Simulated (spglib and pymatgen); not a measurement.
## Ce₃TiSb₅: one structure

Given:

```cif
data_Ce6Sb10Ti2
_chemical_formula_sum 'Ce6 Ti2 Sb10'
_space_group_name_H-M_alt 'P 1'
_space_group_IT_number 1
_cell_length_a 9.46137
_cell_length_b 9.46137
_cell_length_c 6.27879
_cell_angle_alpha 90.000
_cell_angle_beta 90.000
_cell_angle_gamma 120.000
loop_
_space_group_symop_operation_xyz
  'x, y, z'
loop_
_atom_site_label
_atom_site_type_symbol
_atom_site_fract_x
_atom_site_fract_y
_atom_site_fract_z
_atom_site_occupancy
Ce1 Ce 0.00000 0.38323 0.75000 1
Ce2 Ce 0.00000 0.61677 0.25000 1
Ce3 Ce 0.61677 0.00000 0.25000 1
Ce4 Ce 0.38323 0.00000 0.75000 1
Ce5 Ce 0.61677 0.61677 0.75000 1
Ce6 Ce 0.38323 0.38323 0.25000 1
Ti1 Ti 0.00000 0.00000 0.50000 1
Ti2 Ti 0.00000 0.00000 0.00000 1
Sb1 Sb 0.00000 0.74906 0.75000 1
Sb2 Sb 0.00000 0.25094 0.25000 1
Sb3 Sb 0.25094 0.00000 0.25000 1
Sb4 Sb 0.74906 0.00000 0.75000 1
Sb5 Sb 0.25094 0.25094 0.75000 1
Sb6 Sb 0.74906 0.74906 0.25000 1
Sb7 Sb 0.66667 0.33333 0.50000 1
Sb8 Sb 0.33333 0.66667 0.50000 1
Sb9 Sb 0.33333 0.66667 0.00000 1
Sb10 Sb 0.66667 0.33333 0.00000 1
```

Problem. Reduce this cell to its standard setting and name the space group.

Solution. Hexagonal, point group 6/mmm, Pearson symbol hP18; the primitive cell holds 18 atoms. Sites, in one of the equivalent choices of origin:

Space group P6₃/mcm (No. 193); a = 9.461 Å, b = 9.461 Å, c = 6.279 Å, α = 90.00°, β = 90.00°, γ = 120.00°

```csv
atom,site,symmetry,x,y,z
Ce,6g,m2m,0.3832,0.3832,0.2500
Ti,2b,-3.m,0.0000,0.0000,0.0000
Sb,6g,m2m,0.2509,0.2509,0.7500
Sb,4d,3.2,0.3333,0.6667,0.0000
```

The structure is the DFT-relaxed one (GGA, GGA+U or r2SCAN) of Materials Project entry mp-1213815. (spglib and pymatgen; tolerance 0.01 Å.)
